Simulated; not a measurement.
**Al(110) / 3 layers Pd(110) / Al(110): resistance against film thickness**

Wanted: interface resistance and thickness dependence for Al(110) / 3 layers Pd(110) / Al(110).

Main program and level: unnamed code; plane-wave DFT, PBE, PAW files; ballistic transport by layer matching (Landauer), zero bias; PAW set soft_1.

## 1. The starting structure

The cell holds 16 atoms: 13 Al and 3 Pd. Cell: a = 2.862 Å, b = 4.048 Å, c = 22.415 Å, α = 90.0°, β = 90.0°, γ = 90.0°. It derives from Al and Pd. Regions: lead, 13 atoms (13 Al); films, 3 atoms (3 Pd). The structure is stacked along c, and the current runs across the ab planes.

## 2. With 3 layers

The film is laid into the lead at the lead's in-plane lattice, and the cell closes on the lead's own image. The mesh across the current, 26×18, is finer than the density's, because channels open and close sharply across the zone. Energies from -1 to 1 eV in steps of 0.036 eV cover the slope of the Fermi function at 300 K, so the program can form a conductance.

input.yaml reads:

```yaml
crystal:
  lattice:
    - [2.862347037, 0.0, 0.0]
    - [0.0, 4.04797, 0.0]
    - [0.0, 0.0, 22.4148919572]
  atoms:
    - { symbol: Al, position: [0.0, 0.0, 0.0319246134] }
    - { symbol: Al, position: [0.5, 0.5, 0.0957738401] }
    - { symbol: Al, position: [0.0, 0.0, 0.1596230668] }
    - { symbol: Al, position: [0.5, 0.5, 0.2234722935] }
    - { symbol: Al, position: [0.0, 0.0, 0.2873215202] }
    - { symbol: Al, position: [0.5, 0.5, 0.351170747] }
    - { symbol: Pd, position: [0.0, 0.0, 0.4114220358] }
    - { symbol: Pd, position: [0.5, 0.5, 0.4680753866] }
    - { symbol: Pd, position: [0.0, 0.0, 0.5247287375] }
    - { symbol: Al, position: [0.5, 0.5, 0.5849800263] }
    - { symbol: Al, position: [0.0, 0.0, 0.648829253] }
    - { symbol: Al, position: [0.5, 0.5, 0.7126784798] }
    - { symbol: Al, position: [0.0, 0.0, 0.7765277065] }
    - { symbol: Al, position: [0.5, 0.5, 0.8403769332] }
    - { symbol: Al, position: [0.0, 0.0, 0.9042261599] }
    - { symbol: Al, position: [0.5, 0.5, 0.9680753866] }
kpoints:
  mp_grid: { grid: [13, 9, 2] }
hamiltonian:
  xc: pbe
  pseudopotentials: { kind: paw, paw: { folder: soft_1 } }
scf:
  occupations: { method: fermi_dirac, width: 0.1 }
output:
  transmission: { leads: [[0, 1]], kmesh: [26, 18], e_range: [-1.0, 1.0], de: 0.036 }
  write_potential: true
  write_density: true
  volumetric_format: npy
  elf: true
```

Command:

```bash
$ dft run input.yaml --threads 4 --pin off --max-ram 8192MiB --backend cpu --events-out ev --progress --plain --runs-dir out
```

Numbers of over 12 decimals in the logs are rounded to 6 here.

The program printed:

```text
Engine: dft, x86_64-unknown-linux-gnu
Pseudopotentials: kind: paw
Pseudopotential: Al, paw, valence charge 3, recommended cutoff 420 eV (normal), soft_1/Al.paw
Pseudopotential: Pd, paw, valence charge 18, recommended cutoff 420 eV (normal), soft_1/Pd.paw
Functional definition: PBE
  parameter kappa = 0.804
  parameter beta = 0.066725
  exchange = pbe_x(kappa = kappa, mu = beta*pi^2/3)
  correlation = pbe_c(beta = beta)
Crystal: 16 atoms, lattice volume = 259.715 Å³
Basis set: ecut = 420 eV, 5087 PW (Γ)
Bands: 63, of which v1, the nominal top of the filled ones, is band 47 counted from 1 (46 counted from 0)
Symmetry: 8 space group operations
Space group: Pmmm (ITA 47), of the structure as read, at distance tolerance 6.4e-5 Å
k-points: 70 of 234
Non-local potential: Al, projectors of the file, l = 0: 2, l = 1: 2, l = 2: 1
Non-local potential: Pd, projectors of the file, l = 0: 2, l = 1: 2, l = 2: 2, l = 3: 1
PAW form: soft (Blöchl's): semilocal exchange-correlation on the pseudo side does not see the compensation charge
PAW one-centre angular grid: Al, 110 points (default); XC on 64 Gauss nodes
PAW one-centre angular grid: Pd, 590 points (default); XC on 64 Gauss nodes
Initial density: superposition of atomic densities (chi_scale 0.1, normalization cell, long waves of neutral atoms (reshape's long-wave potential 9.56 eV rms, cloud 2.60 Å wide))
Initial wavefunctions: pseudopotential atomic-orbital guess
Functional: x = pbe(κ = 0.804, μ = 0.219515), c = pbe(β = 0.066725)
SCF iter   1: F=—  HF=-27966.572332 eV  |F-HF|=—  |Δ(HF+E_count)|=         —  Δρ=3.51e-1  dr2=4.39e3  ethr=3.10e-3  ⟨swp⟩=7.8  Hψ=20274  notcnv=0
preconditioner: auto → Kerker (q_TF=auto, 2.299 Å⁻¹)  [metal: Δε(μ)=0.004 eV  Ē_g=6.354 eV  σ=0.100 eV  W_gap=0.01  n_scr=52 (ndim 8)  ℏωp=19.1 eV  f_vac=0.000  D(μ)=11.51/eV (n_scr^D=108)]
SCF iter   2: F=—  HF=-27916.488126 eV  |F-HF|=—  |Δ(HF+E_count)|=    5.01e1  Δρ=1.19e-1  dr2=6.13e2  ethr=3.10e-3  ⟨swp⟩=4.6  Hψ=13316  notcnv=0  defer=42
SCF iter   3: F=—  HF=-27909.374626 eV  |F-HF|=—  |Δ(HF+E_count)|=    7.11e0  Δρ=2.72e-2  dr2=1.24e1  ethr=3.10e-3  ⟨swp⟩=4.9  Hψ=10671  notcnv=0  defer=81
SCF iter   4: F=—  HF=-27909.064191 eV  |F-HF|=—  |Δ(HF+E_count)|=   3.10e-1  Δρ=3.53e-2  dr2=1.11e1  ethr=3.10e-3  ⟨swp⟩=3.5  Hψ=10139  notcnv=0  defer=144
SCF iter   5: F=—  HF=-27908.659729 eV  |F-HF|=—  |Δ(HF+E_count)|=   4.04e-1  Δρ=3.69e-3  dr2=8.96e-1  ethr=3.10e-3  ⟨swp⟩=2.1  Hψ=7289  notcnv=0  defer=144
SCF iter   6: F=—  HF=-27908.639201 eV  |F-HF|=—  |Δ(HF+E_count)|=   2.05e-2  Δρ=1.36e-3  dr2=6.96e-2  ethr=9.64e-4  ⟨swp⟩=1.1  Hψ=5073  notcnv=0  defer=166
SCF iter   7: F=—  HF=-27908.636224 eV  |F-HF|=—  |Δ(HF+E_count)|=   2.98e-3  Δρ=4.80e-4  dr2=3.61e-3  ethr=7.48e-5  ⟨swp⟩=1.0  Hψ=4259  notcnv=0  defer=165
SCF iter   8: F=—  HF=-27908.636028 eV  |F-HF|=—  |Δ(HF+E_count)|=   1.97e-4  Δρ=1.22e-4  dr2=4.87e-4  ethr=3.88e-6  ⟨swp⟩=1.2  Hψ=4372  notcnv=0  defer=165
SCF iter   9: F=—  HF=-27908.636019 eV  |F-HF|=—  |Δ(HF+E_count)|=   8.90e-6  Δρ=3.25e-5  dr2=3.45e-5  ethr=5.23e-7  ⟨swp⟩=1.1  Hψ=4256  notcnv=0  defer=165
SCF iter  10: F=—  HF=-27908.636027 eV  |F-HF|=—  |Δ(HF+E_count)|=   8.26e-6  Δρ=1.12e-5  dr2=2.88e-6  ethr=3.71e-8  ⟨swp⟩=1.4  Hψ=4407  notcnv=0  defer=165
SCF iter  11: F=—  HF=-27908.636027 eV  |F-HF|=—  |Δ(HF+E_count)|=   1.05e-8  Δρ=2.76e-6  dr2=1.46e-7  ethr=3.09e-9  ⟨swp⟩=1.4  Hψ=4325  notcnv=0  defer=165
SCF iter  12: F=-27908.636027 eV  HF=-27908.636027 eV  |F-HF|=4.43e-9  |Δ(HF+E_count)|=  5.42e-10  Δρ=5.74e-7  dr2=4.53e-9  ethr=1.08e-10  ⟨swp⟩=11.5  Hψ=15963  notcnv=0
SCF 1 converged in 12 iterations: F = -27908.636027 eV  dr2 = 4.53e-9
  greatest PAW one-centre occupation: 0.999 electrons in one spin orbital (limit 2), on the Pd atom at site 7 (counted from 0), in its partial waves of l = 0
transmission: 434 of 4340 steps passed
transmission: 868 of 4340 steps passed
[...]
transmission: 4340 of 4340 steps passed
SCF converged after 12 iterations
Free energy (F): -27908.636027 eV
Harris-Foulkes:  -27908.636027 eV  (|F-HF|=4.43e-9)
Internal energy: -27908.409838 eV  (E = F + TS)
E sigma→0 (E₀):  -27908.522933 eV
Entropy (-TS):   -0.226189 eV (-14.137 meV/atom)
Fermi energy:    9.920447 eV
--- Per-component energies (eV) ---
  E_band       = -744.903008
  E_kinetic    = 1639.004990
  E_local      = -48875.182603  (includes V_loc(G=0)·N_el)
  E_nonlocal   = 1240.055905
  E_hartree    = 23741.142564
  E_xc         = -905.984685
  E_vxc        = -905.509072  (∫ρ·V_xc dr)
  E_paw        = -17534.757729  (= ΣΔE_a)
  E_vpaw       = -1325.577433  (= ΣTr[D̂ρ^β])
  E_aug_tail   = 0.000682  (compensation charges beyond the density's cutoff)
  E_ewald      = 12787.311038
  E_smearing   = -0.226189  (= −TS)
  E_closure    = 0.000000  (closes the sum)
  Σ components = -27908.636027   (vs F -27908.636027, Δ=0.00e0)
--- Band table (eV; the first three rows and the last of 70) ---
  k-point 0: bands = [... 43 lower, 9.2347, 9.2834, 9.5020, 9.9975, 10.4398, 10.6306, 10.8318, 10.9345, ... 12 higher]
  k-point 1: bands = [... 43 lower, 9.0285, 9.5020, 9.6480, 9.7054, 9.9890, 10.0515, 10.8390, 11.7396, ... 12 higher]
  k-point 2: bands = [... 43 lower, 9.5759, 9.8736, 9.9672, 10.1494, 10.4441, 10.7515, 11.0562, 11.3905, ... 12 higher]
  k-point 69: bands = [... 43 lower, 8.2467, 8.2881, 8.3998, 8.7014, 9.1083, 9.1305, 9.3602, 9.7912, ... 12 higher]
--- Transmission ---
  basis      : 101 plane waves across, 31 finite elements along
  points     : 140, standing for a mesh of 26 x 18
  filling    : by the input's occupations and mesh, since the crystals that have channels conduct as metals do. If one of these is a semiconductor, that mesh has misplaced its level
  energies   : 56 from -1.000000 to 0.980000 eV about the Fermi level, 0.036000 eV apart; the leads are filled to 0.000000 eV, and channels, transmission and decay are at 0.008000 eV
  crystal 0  : Al2, at the sites [0, 1], period 2.8623 Å, over 18.61 Å; its Hamiltonian steps by up to 9.2 meV
    offset         : up to 0.0000 Å between an atom of the period and one for which it stands
    filled         : 14.4 meV under the level at which it is neutral
    channels       : 2.185897e0 a spin
    conductance    : 1.4532e15 S/m² at 300 K; may be off by some 0.0 % by where its bands' edges are placed, 7.0 % from the k-mesh, 0.1 % from the distance to neutral
    slowest decay  : 0.0063 /Å at (0.5000, 0.3333)
  junction   : crystal 0 to crystal 0, -0.00 to 19.55 Å
    transmission   : 8.866814e-1 a spin
    conductance    : 5.8751e14 S/m² at 300 K (6.1222e14 on every other point, 5.8684e14 on every other energy)
    error estimate : 0.1 % from the energy spacing and 0.0 % from band edges of the leads and from resonances (wavevectors taken as independent; lower de), 6.9 % from the k-mesh, 2.7 % from the steps of its leads' Hamiltonians or their offsets (lay more layers), 0.8 % from the distance to neutral
    resistance     : 1.0140e-3 Ω µm² beyond half of each lead's own
```

Run time: 3.5 min. Hardware: 4 threads of Intel Xeon Platinum 8559C (Emerald Rapids), shared host; peak memory 1.2 GiB; 13 min of CPU time.

The column dr2 measures how far the density is from self-consistency, as an energy; F and HF (Harris–Foulkes) agree once it is small.

Numbers from this step:

```
free energy                                                                : -27908.6360 eV
energy at zero smearing                                                    : -27908.5229 eV
Fermi energy                                                               : 9.920 eV
cell area                                                                  : 11.59 Å²
step of the lead's potential                                               : 9.2 meV
ballistic conductance of the lead                                          : 1.45e15 S/m²
estimated errors of the lead's conductance                                 : 0, 7, 0.1 % (band edges, k-mesh, distance from neutral)
lead conductance per cell                                                  : 2.173 G₀
conductance of the junction                                                : 5.88e14 S/m²
junction conductance per cell                                              : 0.8786 G₀
estimated errors of the junction's conductance                             : 0.1, 0, 6.9, 2.7, 0.8 % (energy step, band edges, k-mesh, leads' steps, distance from neutral)
area resistance that the stack adds (contact term taken off, spin by spin) : 1.014 fΩ m²
```

Per spin. Table of transmission, zone mean by energy, zero at the Fermi level:

```tsv
energy (eV)	transmission, zone mean
-1.000	0.886
-0.928	0.866
-0.856	0.885
-0.784	0.868
-0.712	0.892
-0.676	0.856
-0.604	0.827
-0.532	0.835
-0.460	0.804
-0.388	0.810
-0.316	0.826
-0.244	0.822
-0.172	0.835
-0.100	0.825
-0.028	0.860
0.008	0.887
0.080	0.902
0.152	0.928
0.224	0.951
0.296	0.983
0.368	0.982
0.440	0.999
0.512	0.999
0.584	0.987
0.656	0.984
0.692	0.996
0.764	1.000
0.836	1.01
0.908	1.04
0.980	1.04
```

Per spin. The open channels, zone mean, lead by energy, zero at the Fermi level:

energy (eV), open channels, zone mean, lead and a bar from the least value:
```
   -1.000       2.05 ##
   -0.964       2.08 ####
   -0.892       2.11 ######
   -0.856       2.11 ######
   -0.784       2.09 ####
   -0.748       2.10 ######
   -0.676       2.10 ######
   -0.640       2.10 ######
   -0.568       2.07 ###
   -0.532       2.07 ###
   -0.460       2.07 ###
   -0.424       2.07 ####
   -0.352       2.05 ##
   -0.316       2.06 ###
   -0.244       2.06 ###
   -0.208       2.04 ##
   -0.136       2.02 
   -0.100       2.07 ####
   -0.028       2.19 ###########
    0.008       2.19 ###########
    0.080       2.17 ##########
    0.116       2.23 ##############
    0.188       2.27 #################
    0.224       2.35 ######################
    0.296       2.37 #######################
    0.332       2.36 ######################
    0.404       2.37 #######################
    0.440       2.35 ######################
    0.512       2.33 ####################
    0.548       2.29 ##################
    0.620       2.29 ##################
    0.656       2.35 ######################
    0.728       2.39 ########################
    0.764       2.40 #########################
    0.836       2.42 ##########################
    0.872       2.48 ##############################
    0.944       2.44 ###########################
    0.980       2.46 #############################
```

Transmission over k1 and k2. At 0.0080 eV from the Fermi level.

Ten even steps from '_' (0.00) to '@' (1.96):
```
______++====%%@@@@@@##==::::::==##@@@@@@%%====++____
__##++--::::**%%@@@@@@%%##**##%%@@@@@@%%**::::--++##
__##==--__....**##%%@@@@%%%%%%@@@@%%##**....__--==##
::**==--..__..++****##%%%%%%%%%%##****++..__..--==**
....==--::____++++++++##%%%%%%##++++++++____::--==..
....__----..____======++######++======____..----__..
....::----::____======++**##**++======____::----::..
++++--++----____==____..==++==..____==____----++--++
++++--++====__++==------++**++------==++__====++--++
++++--++----____==____..==++==..____==____----++--++
....::----::____======++**##**++======____::----::..
....__----..____======++######++======____..----__..
....==--::____++++++++##%%%%%%##++++++++____::--==..
::**==--..__..++****##%%%%%%%%%%##****++..__..--==**
__##==--__....**##%%@@@@%%%%%%@@@@%%##**....__--==##
__##++--::::**%%@@@@@@%%##**##%%@@@@@@%%**::::--++##
______++====%%@@@@@@##==::::::==##@@@@@@%%====++____
__________##%%@@@@@@++::..__..::++@@@@@@%%##________
```
Columns: k1 (b1) from -0.5 to 0.462; rows upwards: k2 (b2) from -0.5 to 0.444.

Open channels over k1 and k2. At 0.0080 eV from the Fermi level.

Values, 12 rows by 16 columns, each cell a mean:
```
1.33 1.44 2.00 2.92 2.31 2.00 2.00 2.00 2.00 2.00 2.00 2.00 2.69 2.54 1.85 1.33
1.54 3.90 2.26 1.23 1.90 2.00 2.00 2.00 2.00 2.00 2.00 2.00 1.72 1.15 3.18 4.00
3.23 3.38 3.00 1.15 2.31 2.00 2.00 2.00 2.00 2.00 2.00 2.31 1.62 1.92 3.23 2.77
3.74 2.46 3.00 1.97 1.49 2.00 2.00 2.00 2.00 2.00 2.00 1.90 1.31 2.64 2.77 2.82
2.26 2.72 2.03 2.33 1.31 2.03 1.97 3.00 3.00 2.79 1.67 1.97 1.26 2.69 2.08 2.79
2.00 2.36 2.64 2.54 1.97 2.69 2.49 3.00 3.00 2.90 2.33 2.64 1.87 2.69 2.74 2.13
2.13 2.74 1.97 2.28 1.54 2.05 1.72 3.00 3.00 2.74 1.33 2.26 1.36 2.38 2.38 2.59
3.46 2.23 2.69 2.38 1.08 2.00 2.08 2.33 2.33 2.28 2.00 1.69 1.15 3.00 2.28 2.90
3.23 3.38 3.00 1.15 2.31 2.00 2.00 2.00 2.00 2.00 2.00 2.31 1.62 1.92 3.23 2.77
2.10 3.79 2.59 1.05 1.90 2.00 2.00 2.00 2.00 2.00 2.00 2.10 1.41 1.31 3.44 3.59
1.44 2.56 2.00 2.31 2.31 2.00 2.00 2.00 2.00 2.00 2.00 2.00 2.62 2.00 2.15 2.67
0.41 0.10 0.67 3.23 2.10 2.00 2.00 2.00 2.00 2.00 2.00 2.00 2.36 2.46 0.51 0.00
```
Columns: k1 (b1) from -0.5 to 0.462; rows upwards: k2 (b2) from -0.5 to 0.444.

ELF in the ca plane at fractional y = 0.000, with atoms of Al and Pd within 0.2 Å of it. It is the smooth field of the valence electrons, not physical close to the nuclei.

Ten even steps from '0' (0.08) to '9' (0.61), each cell a mean:
```
00179981002899710038536535523653553682002899
33577676336767853367435666422466643575336876
99864458998544689864322343211234322357898644
99853247997423589863222222111122222236898532
99853358997433689864222222111222222346998533
66775567777655776666323555322355532466668755
00378883003888830048536656522565653583004888
25079981431899705229546424533642463681331899
```
Columns run along c (16.0 Å, from fractional 0.02 to 0.74 of the cell), rows up along a (2.9 Å). Atoms in or near the plane, at fractional coordinates: Al at (0.03, 0.00), Al at (0.16, 0.00), Al at (0.29, 0.00), Pd at (0.41, 0.00), Pd at (0.52, 0.00), Al at (0.65, 0.00).

Electrostatic potential energy in the ca plane at fractional y = 0.000, with atoms of Al and Pd within 0.2 Å of it. With pseudopotentials it is smooth inside the atoms' cores, unlike the true potential.

Values in eV, 5 rows by 16 columns, each cell a mean:
```
  2   4   0   1   6   0   0   7 -31 -21  -6 -39   1   0   0   7
  1  10   7   2  10   5   3  11   1   5   9  -2  11   6   2  11
  8  11  10   8  12  10   9  12  10  12  13  10  12  10   9  12
 -3   8   4  -3   9   2  -1  10 -10  -3   5 -15   8   3  -2  10
  8   3   0   6   5   1   3   5 -36 -26 -10 -43  -2   1   4   6
```
Columns run along c (16.0 Å, from fractional 0.02 to 0.74 of the cell; values clipped at the 3rd and 97th percentile), rows up along a (2.9 Å). Atoms in or near the plane, at fractional coordinates: Al at (0.03, 0.00), Al at (0.16, 0.00), Al at (0.29, 0.00), Pd at (0.41, 0.00), Pd at (0.52, 0.00), Al at (0.65, 0.00).

Valence density in the ca plane at fractional y = 0.000, with atoms of Al and Pd within 0.2 Å of it. It is the smooth field of the valence electrons, not physical close to the nuclei.

Ten steps, logarithmic in the rise over the least value, from '0' (0 e/Å³) to '9' (16 e/Å³), each cell a mean:
```
00011110000111100011126898523689852110000111
10111111111111110111124676322467631111011111
11110011111100111110012333111233311001111100
11100001111000011110001111100111110001111000
11100001111000111110001222101122210001111000
11110011111100111111113554211355421111111100
00011111001111100011125887522588742111001111
00011110000111100001136999633699862110000111
```
Columns run along c (16.0 Å, from fractional 0.02 to 0.74 of the cell), rows up along a (2.9 Å). Atoms in or near the plane, at fractional coordinates: Al at (0.03, 0.00), Al at (0.16, 0.00), Al at (0.29, 0.00), Pd at (0.41, 0.00), Pd at (0.52, 0.00), Al at (0.65, 0.00).

The lead's potential steps by 9.2 meV from period to period, small in itself. The program estimates the junction's conductance to 6.9 % from the k-mesh, 0.8 % from the leads' distance from neutral and 2.7 % from their steps.

By hand: 1/G − 1/G_lead = 1/0.5875 − 1/1.453 = 1.01 fΩ m² with G in 10¹⁵ S/m².

[end of part 1 of 3]

[Logs are printed without paths, hosts, clocks, repeated set-up lines and the standing remarks that a program may print on its own settings, such as how far it seeks lower states.]

[Hosts, paths, dates, database ids (printed as entryN), source tags and the programs' standing remarks are cut or masked in the printed files.]
